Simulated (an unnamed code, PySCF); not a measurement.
AlCl2, SMILES [Cl][Al+][Cl], charge +1.

Coordinates come from a ωB97X-D3(BJ)/def2-TZVP optimisation. The spin state was assumed, not searched. The isomer is the one that the SMILES or the coordinates give; other isomers of the formula were not compared.

Vertical ionisation energy (IE) and electron affinity (EA) in eV. Rows of orbital energies are one-electron estimates. Where ΔSCF, EOM or ADC give a negative EA the extra electron is unbound and the value depends on the basis.

| level | IE | EA |
|---|---|---|
| −ε(HOMO), −ε(LUMO), M06-2X/def2-TZVPD (PySCF) | 17.24 | 8.12 |
| −ε(HOMO), −ε(LUMO), PBE/def2-TZVPD (PySCF) | 14.51 | 9.56 |
| ADC(2)/aug-cc-pVDZ (PySCF) | 18.15 | 6.60 |
| ΔSCF, CAM-B3LYP/def2-TZVPD (unnamed code), final states of multiplicity 2 and 2 | (withheld) | (withheld) |
| ΔSCF, PBE/def2-TZVPD (unnamed code), final states of multiplicity 2 and 2 | 17.80 | 6.83 |

Problem. Complete the blanks. (Estimate from the structure and the level; the computed values follow.)

Solution. 
- ΔSCF, CAM-B3LYP/def2-TZVPD (unnamed code), final states of multiplicity 2 and 2, IE: 18.50
- ΔSCF, CAM-B3LYP/def2-TZVPD (unnamed code), final states of multiplicity 2 and 2, EA: 6.82

Problem. What vertical singlet–triplet gap does ΔSCF give with CAM-B3LYP/def2-TZVPD (unnamed code) and with PBE/def2-TZVPD (unnamed code)? (The exact figures need the calculation; the answer reports its results.)

Solution. 5.52 and 4.81 eV (triplet above singlet where positive).

Problem. Beyond the first one, list the lowest photoelectron lines from ADC(2)/aug-cc-pVDZ (PySCF) with their pole strengths (two spins summed). (The exact figures need the calculation; the answer reports its results.)

Solution. 18.57 eV (1.81), 18.57 eV (1.81), 19.92 eV (1.81), 21.42 eV (1.81).
